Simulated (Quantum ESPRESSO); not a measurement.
## Several settings converged on As (R-3m, 2 atoms in the cell)

```xyz
2
Lattice="1.8894 -1.0908 3.5343 0.0000 2.1817 3.5343 -1.8894 -1.0908 3.5343" Properties=species:S:1:pos:R:3 pbc="T T T"
As     0.0000     0.0000     2.4568
As     0.0000     0.0000     8.1959
```

Base method: PBE, GBRV 1.5 ultrasoft (PBE) pseudopotentials (plane waves; Quantum ESPRESSO).

Base settings: ecutwfc = 40 Ry; ecutrho = 200 Ry; occupations = smearing; smearing = fd; degauss = 0.0073499 Ry; potentials = {As: as_pbe_v1.uspp.F.UPF}; K_POINTS = automatic 9 9 9 0 0 0; conv_thr = 1e-10 Ry; mixing_beta = 0.7.

The count of work is k-points × plane waves × bands × iterations; it is no time. 

**The k-point mesh at a smearing width of 0.3 eV**

In this ladder: degauss = 0.02205 Ry.

| K_POINTS | free energy less the last step's (meV/atom) | pressure (GPa) | largest difference of a force vector from the last step's (eV/Å) | count of work / last |
|---|---|---|---|---|
| automatic 4 4 4 0 0 0 | -29.56 | 1.13 | 0.285 | 0.0088 |
| automatic 5 5 5 0 0 0 | -21.58 | 1.05 | 0.138 | 0.013 |
| automatic 7 7 7 0 0 0 | -6.63 | 1.20 | 0.025 | 0.034 |
| automatic 8 8 8 0 0 0 | -3.17 | 1.24 | 0.010 | 0.044 |
| automatic 10 10 10 0 0 0 | -0.76 | 1.28 | 0.003 | 0.079 |
| automatic 14 14 14 0 0 0 | 0.00 | 1.29 | 0.001 | 0.20 |
| automatic 20 20 20 0 0 0 | 0.00 | 1.29 | 0.000 | 0.53 |
| automatic 25 25 25 0 0 0 | 0.00 | 1.29 | 0.000 | 1.0 |

Coarsest K_POINTS that holds the forces within 0.02 eV/Å of the last step, with all finer ones: automatic 8 8 8 0 0 0, at 0.044 of the last step's count of work; the step before is off by 0.025 eV/Å.

Coarsest K_POINTS that holds the free energy within 5 meV/atom of the last step, with all finer ones: automatic 8 8 8 0 0 0, at 0.044 of the last step's count of work; the step before is off by 6.6 meV/atom.

Coarsest K_POINTS that holds the pressure within 0.2 GPa of the last step, with all finer ones: automatic 7 7 7 0 0 0, at 0.034 of the last step's count of work; the step before is off by 0.24 GPa.

**The width of cold smearing**

In this ladder: smearing = cold; K_POINTS = automatic 15 15 15 0 0 0.

Narrow widths need finer meshes than wide ones, so the last steps can hold mesh noise.

| degauss | free energy less the last step's (meV/atom) |
|---|---|
| 0.036749 Ry | 1.52 |
| 0.02205 Ry | 0.51 |
| 0.0147 Ry | 0.30 |
| 0.0073499 Ry | 0.06 |
| 0.0036749 Ry | 0.00 |

Widest degauss that holds the free energy within 1 meV/atom of the last step, with all finer ones: 0.02205 Ry; the step before is off by 1.5 meV/atom.

On the base run: the starting cell has typed, rounded lattice constants, without a prior relaxation at this level. Its lattice was rescaled by up to half a per cent. One atom was moved a little off its site on purpose.
